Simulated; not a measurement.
AlF, charge +1, doublet, at a GFN2-xTB geometry of the parent state (such geometries of metal compounds can be far from the true shape) (a state made from the parent by changing its charge; the spin is typed, not shown lowest); B3LYP/aug-cc-pVDZ.

Here is a job for the program.
Input for the program:
```yaml
crystal:
  periodic: [false, false, false]
  atoms:
    - {symbol: Al, position_ang: [-0.00000000, -0.00000000, -0.78722816]}
    - {symbol: F, position_ang: [0.00000000, 0.00000000, 1.13710734]}
basis:
  gaussian:
    orbitals: aug-cc-pVDZ
hamiltonian:
  xc: b3lyp
total_charge: 1
magnetization: {spin_polarized: true, initial_magnetization: 1}
```

The log (banner, timings and long lists left out):

```
Functional definition: B3LYP
482 factors; integrals over basis functions are off by at most 5.3e-4 eV
mean field evaluation 1: about -9285.6984 eV, gradient 7.4e1 eV
mean field evaluation 2: about -8991.1716 eV, gradient 1.5e2 eV
mean field evaluation 4: about -9305.1147 eV, gradient 1.1e1 eV
mean field evaluation 8: about -9305.7225 eV, gradient 3.6e-1 eV
mean field evaluation 16: about -9305.7385 eV, gradient 2.2e-4 eV
mean field -9305.73853660 eV, -341.9795835638 hartree, gradient 2.3e-5 eV, S^2 0.755085; 0 other end points of the search recorded, 0 dependent functions left out
reference -9305.73873539 eV, -341.9795908695 hartree; 11, 10 occupied and 39, 40 virtual orbitals, 482 factors
Total energy: -9305.73873539 eV, -341.9795908695 hartree
```
